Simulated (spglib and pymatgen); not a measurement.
SiNi in P2₁3

Space group P2₁3 (No. 198); a = 4.5037 Å, b = 4.5037 Å, c = 4.5037 Å, α = 90.00°, β = 90.00°, γ = 90.00°

```csv
atom,site,symmetry,x,y,z
Si,4a,.3.,0.8468,0.8468,0.8468
Ni,4a,.3.,0.1495,0.1495,0.1495
```

Problem. Expand the sites to the full conventional cell.

Solution. 8 atoms, in fractional coordinates:

| atom | x | y | z |
|---|---|---|---|
| Si | 0.1532 | 0.3468 | 0.6532 |
| Si | 0.3468 | 0.6532 | 0.1532 |
| Si | 0.6532 | 0.1532 | 0.3468 |
| Si | 0.8468 | 0.8468 | 0.8468 |
| Ni | 0.1495 | 0.1495 | 0.1495 |
| Ni | 0.3505 | 0.8505 | 0.6495 |
| Ni | 0.6495 | 0.3505 | 0.8505 |
| Ni | 0.8505 | 0.6495 | 0.3505 |

The structure is the DFT-relaxed one (GGA, GGA+U or r2SCAN) of Materials Project entry mp-1095177. Analysis: spglib and pymatgen, 0.01 Å.
